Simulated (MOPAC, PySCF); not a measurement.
C$_{3}$H$_{3}$NO, SMILES `C(C=O)C#N`, neutral singlet in the gas phase. 

Cartesian coordinates (Å):
SMILES: N#CCC=O
```xyz
8

N      2.2511    -0.4475     1.0247
C      1.3471    -0.0296     0.4509
C      0.1714     0.4556    -0.2555
C     -1.0470    -0.4495    -0.0572
O     -1.8828    -0.5905    -0.9020
H      0.3686     0.5605    -1.3230
H     -0.0931     1.4461     0.1324
H     -1.1153    -0.9451     0.9296
```
Charge 0, multiplicity 1.

All levels are single points at this geometry (B3LYP-D3(BJ)/def2-TZVP); Pople sets use spherical d functions. Orbital energies aren't observables, and empty levels follow the basis.

| level | HOMO (eV) | LUMO (eV) | gap (eV) | dipole (D) | vertical IE, Delta-SCF (eV) |
|---|---|---|---|---|---|
| M06-2X/def2-TZVP in PySCF | -9.98 | -0.56 | 9.42 | 2.18 | 11.07 |
| PBE-D3(BJ)/def2-TZVP in PySCF | -6.81 | -2.89 | 3.92 | 2.25 | 10.44 |
| B3LYP/3-21G in PySCF | -7.57 | -1.27 | 6.30 | 2.07 | – |
| M06-2X/6-31G* in PySCF | -9.68 | -0.11 | 9.57 | 2.11 | – |
| PBE/6-31G* in PySCF | -6.42 | -2.46 | 3.97 | 2.19 | 10.23 |
| HF/3-21G in PySCF | -11.97 | 3.43 | 15.39 | 2.08 | – |
| AM1 in MOPAC | -11.17 | 0.42 | 11.59 | 1.47 | – |
| PM6 in MOPAC | -10.95 | -0.36 | 10.58 | 1.89 | – |
| PM7 in MOPAC | -10.99 | -0.09 | 10.90 | 1.97 | – |
